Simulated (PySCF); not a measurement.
Gas-phase reaction: InH + H + Cl → InH₂Cl

Energies from PySCF, thermal terms from the rigid-rotor harmonic-oscillator model, ideal gas at 1 bar. † marks an energy on the PBE0/def2-TZVP geometry and frequencies. MP2 and CCSD(T) freeze the core. Open shells (unrestricted): H (multiplicity 2), Cl (multiplicity 2, electronic degeneracy 6); the rest are closed-shell singlets. Spin-orbit splitting is ignored; it lowers the true energy and changes the entropy of Cl. B3LYP is the form with VWN-RPA correlation. In: scalar-relativistic def2 core potential, no spin-orbit coupling. InH, InH₂Cl: computed as isolated molecules; such fragments, hydroxides, amides, oligomers or adducts are transient or little studied in the gas. MP2 isn't extrapolated to the basis-set limit; its ΔH°(298 K) is -525.8 kJ in def2-SVP and -547.0 kJ in def2-TZVPP. CCSD(T) isn't extrapolated to the basis-set limit; its ΔH°(298 K) is -510.2 kJ in def2-SVP and -541.5 kJ in def2-TZVPP. The harmonic model lacks anharmonicity and excited electronic states, which grow with temperature; levels with a mode under 35 cm⁻¹ are left out.

ΔH° and ΔS° at 298 K: B3LYP/def2-TZVP† -524 kJ, -214 J/K; CCSD(T)/def2-SVP† -510 kJ, -214 J/K; CCSD(T)/def2-TZVPP† -542 kJ, -214 J/K; HF/def2-TZVP† -425 kJ, -214 J/K; M06-2X/def2-TZVP† -557 kJ, -214 J/K; MP2/def2-SVP† -526 kJ, -214 J/K.

### Question
With the heat capacities included, give log10 K (1 bar) at 600, 1000, 1400, 1800, 2000 K from B3LYP/def2-TZVP†, CCSD(T)/def2-SVP†, CCSD(T)/def2-TZVPP†, HF/def2-TZVP†, M06-2X/def2-TZVP†, MP2/def2-SVP†.

### Answer
| T (K) | B3LYP/def2-TZVP† | CCSD(T)/def2-SVP† | CCSD(T)/def2-TZVPP† | HF/def2-TZVP† | M06-2X/def2-TZVP† | MP2/def2-SVP† |
|---|---|---|---|---|---|---|
| 600 | 34.3 | 33.1 | 35.8 | 25.7 | 37.2 | 34.4 |
| 1000 | 15.9 | 15.2 | 16.8 | 10.7 | 17.6 | 16.0 |
| 1400 | 8.0 | 7.5 | 8.7 | 4.3 | 9.3 | 8.1 |
| 1800 | 3.6 | 3.2 | 4.1 | 0.8 | 4.6 | 3.7 |
| 2000 | 2.1 | 1.7 | 2.6 | -0.5 | 3.0 | 2.1 |
